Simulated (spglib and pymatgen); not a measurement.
Ce(SnIr)2 in P4/nmm

Space group P4/nmm, origin choice 1 (No. 129); a = b = 4.431 Å, c = 10.998 Å, α = β = γ = 90.00°

```json
[
 {"atom": "Ce", "site": "2c", "symmetry": "4mm", "x": "0.5000", "y": "0.0000", "z": "0.2461"},
 {"atom": "Sn", "site": "2c", "symmetry": "4mm", "x": "0.0000", "y": "0.5000", "z": "0.1308"},
 {"atom": "Sn", "site": "2b", "symmetry": "-4m2", "x": "0.5000", "y": "0.5000", "z": "0.5000"},
 {"atom": "Ir", "site": "2c", "symmetry": "4mm", "x": "0.0000", "y": "0.5000", "z": "0.3658"},
 {"atom": "Ir", "site": "2a", "symmetry": "-4m2", "x": "0.0000", "y": "0.0000", "z": "0.0000"}
]
```

Q: Generate every atomic position in the conventional cell.

A: 10 atoms, in fractional coordinates:

```csv
atom,x,y,z
Ce,0.0000,0.5000,0.7539
Ce,0.5000,0.0000,0.2461
Sn,0.0000,0.5000,0.1308
Sn,0.5000,0.0000,0.8692
Sn,0.0000,0.0000,0.5000
Sn,0.5000,0.5000,0.5000
Ir,0.0000,0.5000,0.3658
Ir,0.5000,0.0000,0.6342
Ir,0.0000,0.0000,0.0000
Ir,0.5000,0.5000,0.0000
```

Coordinates from mp-21358 of the Materials Project (computed, not measured). Analysis: spglib and pymatgen, 0.01 Å.
